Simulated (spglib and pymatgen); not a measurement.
**CdPdF6 in R-3**

Space group R-3, hexagonal axes (No. 148); a = 5.0568 Å, b = 5.0568 Å, c = 14.5053 Å, α = 90.00°, β = 90.00°, γ = 120.00°

```json
[
 {"atom": "Cd", "site": "3b", "symmetry": "-3.", "x": "0.0000", "y": "0.0000", "z": "0.5000"},
 {"atom": "Pd", "site": "3a", "symmetry": "-3.", "x": "0.0000", "y": "0.0000", "z": "0.0000"},
 {"atom": "F", "site": "18f", "symmetry": "1", "x": "0.3169", "y": "0.0188", "z": "0.0774"}
]
```

Q: Generate every atomic position in the conventional cell.

A: 24 atoms, in fractional coordinates:

| atom | x | y | z |
|---|---|---|---|
| Cd | 0.0000 | 0.0000 | 0.5000 |
| Cd | 0.3333 | 0.6667 | 0.1667 |
| Cd | 0.6667 | 0.3333 | 0.8333 |
| Pd | 0.0000 | 0.0000 | 0.0000 |
| Pd | 0.3333 | 0.6667 | 0.6667 |
| Pd | 0.6667 | 0.3333 | 0.3333 |
| F | 0.0164 | 0.6479 | 0.5893 |
| F | 0.0188 | 0.7019 | 0.9226 |
| F | 0.0352 | 0.3498 | 0.7441 |
| F | 0.2981 | 0.3169 | 0.9226 |
| F | 0.3145 | 0.9648 | 0.7441 |
| F | 0.3169 | 0.0188 | 0.0774 |
| F | 0.3498 | 0.3145 | 0.2559 |
| F | 0.3521 | 0.3686 | 0.5893 |
| F | 0.3686 | 0.0164 | 0.4107 |
| F | 0.6314 | 0.9836 | 0.5893 |
| F | 0.6479 | 0.6314 | 0.4107 |
| F | 0.6502 | 0.6855 | 0.7441 |
| F | 0.6831 | 0.9812 | 0.9226 |
| F | 0.6855 | 0.0352 | 0.2559 |
| F | 0.7019 | 0.6831 | 0.0774 |
| F | 0.9648 | 0.6502 | 0.2559 |
| F | 0.9812 | 0.2981 | 0.0774 |
| F | 0.9836 | 0.3521 | 0.4107 |

Structure: Materials Project mp-13984, relaxed with DFT. Analysis: spglib and pymatgen, 0.01 Å.
